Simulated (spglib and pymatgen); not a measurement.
# Sr₃(GeAs₂)₂ structure problem

Sr$_{3}$(GeAs$_{2}$)$_{2}$: monoclinic, a = 7.6715 Å, b = 18.6230 Å, c = 7.5028 Å, α = 90.00°, β = 111.91°, γ = 90.00°.

### Question
Compute d for (231) and (203) and their interplanar angle.

### Answer
d(231) = 2.535 Å, d(203) = 1.678 Å, angle between normals 31.2°; both lie in the zone [9 -4 -6].

### Question
Give the spacings of the planes (-2 1 3) and (-1 -1 3) and the angle between them.

### Answer
d(-2 1 3) = 2.375 Å, d(-1 -1 3) = 2.476 Å, angle between normals 24.6°; both lie in the zone [211].

### Question
Give the spacings of the planes (0 -2 3) and (3 -2 1) and the angle between them.

### Answer
d(0 -2 3) = 2.251 Å, d(3 -2 1) = 1.980 Å, angle between normals 51.0°; both lie in the zone [496].

The structure is the DFT-relaxed one (GGA, GGA+U or r2SCAN) of Materials Project entry mp-17504. Analysis: spglib and pymatgen, 0.01 Å.
